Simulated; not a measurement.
# Gate voltage at the highest density: 2H-ZrBr2 bilayer, 2H (AA')

A layer charged from two gates alike needs a voltage that grows with the carrier density; the slope is e over the total capacitance.

**Method.** Plane waves with PAW datasets (the program's set soft_2), PBE-D3(BJ); isolated slab, charged sheets 4.5 Å from the outer atoms behind model barriers, atoms held, Fermi-Dirac smearing of 0.02585 eV. The voltage is that of the gates (their mean) against the layer's Fermi level, from the uncharged case, which has a gap of 0.69 eV.

```tsv
run	added electrons (10¹³ per cm²)	gate voltage (V)
run 1	−1.00	−0.67
run 2	−2.00	−1.03
run 3	−4.00	−1.73
run 4	−7.00	−2.78
run 5	−11.00	?
```

**Question.** What value belongs in the row marked “?”, and how far can the other rows tell?

A least-squares line through the 4 rows shown has slope 0.3512 and intercept −0.3233; no row lies more than 0.01 V off it. The capacitance is 1.602/0.3512 = 4.56 µF/cm², against 3.94 µF/cm² for plates 4.5 Å apart in vacuum on both sides; it is the larger, as where the added charge has its centre outside the outer atoms (not examined here). The intercept is mostly the shift of the Fermi level from inside the gap to the band edge. At −11.00 it gives 0.3512 × (−11.00) + (−0.3233) = −4.19 V, beyond the rows fitted. Rounding and scatter of the rows alone allow about ±0.012 V there.

The run itself gives −4.18 V: a miss of +0.01 V, or 0.2 % of the value. The line holds within the rounding of the rows.

Caveats: The gates are model sheets, not atoms, and low densities sample few k-points.

Wall times in the study that this comes from, which may hold more runs than are used here (PBE-D3(BJ), ZrBr2, 6 atoms, cutoff 420 eV), all on 4 threads of Arm Neoverse V1, shared host:

| run | charge | k-mesh | wall time |
| --- | --- | --- | --- |
| cell relaxation | 0 | 12×12×1 | 61 s |
| SCF, bands and DOS | 0 | 42×42×1 | 2.3 min |
| SCF and bands | +0.010714 | 42×42×1 | 2.6 min |
| SCF and bands | +0.021428 | 42×42×1 | 2.6 min |
| SCF and bands | +0.042856 | 42×42×1 | 2.6 min |
| SCF and bands | +0.075 | 42×42×1 | 2.6 min |
| SCF and bands | +0.117856 | 42×42×1 | 2.5 min |
| SCF, bands and DOS | -0.021428 | 42×42×1 | 2.5 min |
| SCF, bands and DOS | -0.064286 | 42×42×1 | 2.4 min |
| relaxation of atoms | -0.064286 | 18×18×1 | 64 s |
| relaxation of atoms | -0.021428 | 18×18×1 | 81 s |

[Logs are printed without paths, hosts, clocks, repeated set-up lines and the standing remarks that a program may print on its own settings, such as how far it seeks lower states.]
